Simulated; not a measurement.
PBE against B3LYP (VWN5) for HfF3(CH3), multiplicity 1. Each level is taken at its own relaxed geometries (where no basis is named, def2-TZVP with def2 ECPs; DFT functionals carry a dispersion term only where D3 is named).

The structure compared is the lowest at B3LYP (VWN5) among those that both levels reach and that pass the checks made (modes over 15 cm⁻¹, clear bonding, no singlet with degenerate open orbitals and, where defined, T1 under 0.022 for singlets or 0.03 for open shells and <S²> within 0.1 of the pure value). Its geometry at B3LYP (VWN5):

```xyz
8

Hf    -1.0310     0.0000     0.2433
C      1.1278     0.0000    -0.2660
H      1.7483     0.0000     0.6363
H      1.3965    -0.8840    -0.8539
H      1.3965     0.8840    -0.8539
F     -1.3348     1.5927     1.2598
F     -1.9681     0.0000    -1.4253
F     -1.3348    -1.5927     1.2598
```
Charge 0, spin multiplicity 1.

| quantity | PBE | B3LYP (VWN5) | PBE − B3LYP (VWN5) |
|---|---|---|---|
| mean C–H bond (Å) | 1.103 | 1.095 | +0.007 |
| mean C–Hf bond (Å) | 2.212 | 2.218 | -0.006 |
| mean F–Hf bond (Å) | 1.916 | 1.914 | +0.002 |
| highest mode (cm⁻¹) | 3031 | 3075 | -43 |
| harmonic zero-point energy (kcal/mol) | 24.55 | 25.12 | -0.58 |

The ab initio and DFT runs are restricted. Only some starts were tried; other isomers or loose complexes may lie lower. Modes are matched by rank, not by symmetry. 

B3LYP (VWN5) is itself an approximate functional, so these are differences between two approximations. Differences are taken before rounding.
Like structures have the same bonds, angles within 12° and torsions within 30°; open shells and d-metal species must also agree within 0.045 Å and 12 % in the top mode, and such a diatomic may not be both longer by over 0.015 Å and stiffer by over 3 % at one level, to screen out the grossest mismatches of electronic state.
Spin–orbit coupling is left out, which matters for heavy atoms.
Bonds are judged by distance (1.2 times the sum of covalent radii, 1.32 for bridging hydrogen, 1.5 where pieces are held stiffly; atoms across a flat four-ring of two O, N, S or halogen bridges, and doubly bridged s-block atoms, are not joined).
